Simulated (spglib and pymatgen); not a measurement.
**KI: one structure**

The cell below is in an arbitrary setting: basis, origin, orientation and order of atoms are not standard.

```cif
data_IK
_chemical_formula_sum 'I1 K1'
_space_group_name_H-M_alt 'P 1'
_space_group_IT_number 1
_cell_length_a 4.29120
_cell_length_b 4.29120
_cell_length_c 6.06867
_cell_angle_alpha 45.000
_cell_angle_beta 90.000
_cell_angle_gamma 90.000
loop_
_space_group_symop_operation_xyz
  'x, y, z'
loop_
_atom_site_label
_atom_site_type_symbol
_atom_site_fract_x
_atom_site_fract_y
_atom_site_fract_z
_atom_site_occupancy
I1 I 0.97695 0.80336 0.58357 1
K1 K 0.47695 0.80336 0.08357 1
```

Problem. Reduce this cell to its standard setting and name the space group.

Solution. Cubic, point group m-3m, Pearson symbol cP2, CsCl type structure; the primitive cell holds 2 atoms. Sites, in one of the equivalent choices of origin:

Space group Pm-3m (No. 221); a = b = c = 4.291 Å, α = β = γ = 90.00°

```json
[
 {"atom": "K", "site": "1a", "symmetry": "m-3m", "x": "0.0000", "y": "0.0000", "z": "0.0000"},
 {"atom": "I", "site": "1b", "symmetry": "m-3m", "x": "0.5000", "y": "0.5000", "z": "0.5000"}
]
```

Coordinates from mp-22901 of the Materials Project (computed, not measured). Analysis: spglib and pymatgen, 0.01 Å.
